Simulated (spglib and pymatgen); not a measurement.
Space group Fmmm (No. 69); a = 3.636 Å, b = 4.291 Å, c = 13.076 Å, α = β = γ = 90.00°

```json
[
 {"atom": "Nb", "site": "8i", "symmetry": "mm2", "x": "0.0000", "y": "0.0000", "z": "0.3377"},
 {"atom": "Pd", "site": "4a", "symmetry": "mmm", "x": "0.0000", "y": "0.0000", "z": "0.0000"}
]
```

All Nb atoms are moved by 0.15 Å along [111], the rest is kept.

**Question.** Give the symmetry of the changed crystal and its independent sites.

**Answer.** Triclinic, point group 1 (order 1, from 8), Pearson symbol aP3. (No energy is implied.) Sites in one of the equivalent settings:

Space group P1 (No. 1); a = 2.8122 Å, b = 2.8122 Å, c = 6.7860 Å, α = 99.98°, β = 99.98°, γ = 99.44°

| atom | site | symmetry | x | y | z |
|---|---|---|---|---|---|
| Nb | 1a | 1 | 0.3482 | 0.3271 | 0.6964 |
| Nb | 1a | 1 | 0.6729 | 0.6518 | 0.3457 |
| Pd | 1a | 1 | 0.0000 | 0.0000 | 0.0000 |

The structure is the DFT-relaxed one (GGA, GGA+U or r2SCAN) of Materials Project entry mp-1220678. (spglib and pymatgen; tolerance 0.01 Å.)
